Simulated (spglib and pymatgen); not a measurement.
Simulated powder pattern, Cu Kα1, λ = 1.54056 Å (kinematic, ideal powder, no thermal factors, no anomalous dispersion; the 14 strongest lines at most, above 1 %, up to 2θ = 90°):

```
2θ (°)  I/Imax (%)
------  ----------
16.90           27
21.39           24
26.01           20
29.19           43
32.36           56
32.80          100
39.86           86
44.68           65
47.78           22
52.24           29
57.64           29
67.93           24
75.75           28
85.61           19
```

Task: To which candidate does the pattern belong?
A) Sr(GaRh)2, Fddd, origin choice 1 (No. 70), a = 5.7936 Å, b = 10.5052 Å, c = 13.4008 Å, α = β = γ = 90.00°
B) Sr(GaAu)2, P4/nmm, origin choice 1 (No. 129), a = b = 4.5194 Å, c = 10.4826 Å, α = β = γ = 90.00°
C) Sr(GaH)2, P-3m1 (No. 164), a = b = 4.3774 Å, c = 4.7211 Å, α = β = 90.00°, γ = 120.00°
D) Sr(AlGa)2, I4/mmm (No. 139), a = b = 4.3597 Å, c = 11.0058 Å, α = β = γ = 90.00°

Result: B, Sr(GaAu)2, P4/nmm, origin choice 1 (No. 129), a = b = 4.5194 Å, c = 10.4826 Å, α = β = γ = 90.00°

Other candidates: Sr(GaRh)2, DFT-relaxed, Materials Project mp-1078231; Sr(AlGa)2, DFT-relaxed, Materials Project mp-1207102; Sr(GaH)2, DFT-relaxed, Materials Project mp-978854.

Coordinates from mp-12780 of the Materials Project (computed, not measured). Analysis: spglib and pymatgen, 0.01 Å.
